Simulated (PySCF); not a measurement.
CH6O2Si2, SMILES O=C(O)[SiH2][SiH3]. Atoms are numbered in the order given.

```xyz
11

O      2.3801    -0.7825     0.1773
C      1.3761    -0.1400     0.0125
O      1.3373     1.2003     0.1968
Si    -0.3400    -0.8333    -0.5439
Si    -1.9788     0.5783     0.3289
H      2.2325     1.4791     0.4603
H     -0.3439    -0.8316    -2.0350
H     -0.4372    -2.2326    -0.0476
H     -1.7819     0.6994     1.8025
H     -1.8590     1.9225    -0.3029
H     -3.3423     0.0306     0.0649
```
Charge 0, spin multiplicity 1.

Geometry optimised at ωB97X-D3(BJ)/def2-SVP. The values are those of a single conformer.

Calculation: TDA-CAM-B3LYP/def2-SVPD (PySCF).

Vertical excitations. Gas-phase values at a fixed geometry.

Computed UV-visible absorptions:
```tsv
state	energy (eV)	λ (nm)	f	main pairs
S1	5.06	245	0.005	HOMO→LUMO 83 %
S2	7.11	174	0.041	HOMO−1→LUMO 71 %
S3	7.18	173	0.020	HOMO→LUMO+1 41 %, HOMO→LUMO+2 39 %
S4	7.27	170	0.102	HOMO→LUMO+1 40 %, HOMO→LUMO+2 30 %, HOMO−1→LUMO+2 8 %, HOMO→LUMO+4 6 %
S5	7.52	165	0.027	HOMO→LUMO+3 41 %, HOMO→LUMO+4 26 %, HOMO−1→LUMO 9 %
S6	7.72	161	0.009	HOMO→LUMO+4 29 %, HOMO→LUMO+2 16 %, HOMO−1→LUMO+2 14 %, HOMO→LUMO+7 6 %
S7	7.84	158	0.071	HOMO→LUMO+5 58 %, HOMO−1→LUMO+1 16 %
S8	8.06	154	0.145	HOMO−1→LUMO+2 35 %, HOMO−2→LUMO 11 %, HOMO−1→LUMO+3 10 %, HOMO→LUMO+3 9 %
S9	8.23	151	0.052	HOMO−6→LUMO 48 %, HOMO−5→LUMO 12 %
S10	8.32	149	0.017	HOMO−1→LUMO+1 28 %, HOMO→LUMO+6 18 %, HOMO−1→LUMO+3 15 %, HOMO−6→LUMO 13 %
T1	4.39	282	0	HOMO→LUMO 81 %
T2	5.76	215	0	HOMO−2→LUMO 49 %, HOMO−3→LUMO 30 %
T3	6.36	195	0	HOMO→LUMO+2 39 %, HOMO−1→LUMO 15 %, HOMO−1→LUMO+2 14 %, HOMO→LUMO+4 9 %
T4	6.45	192	0	HOMO−1→LUMO 32 %, HOMO→LUMO+3 18 %, HOMO→LUMO+2 9 %, HOMO−1→LUMO+3 9 %
```
Triplets are in the Tamm–Dancoff approximation.
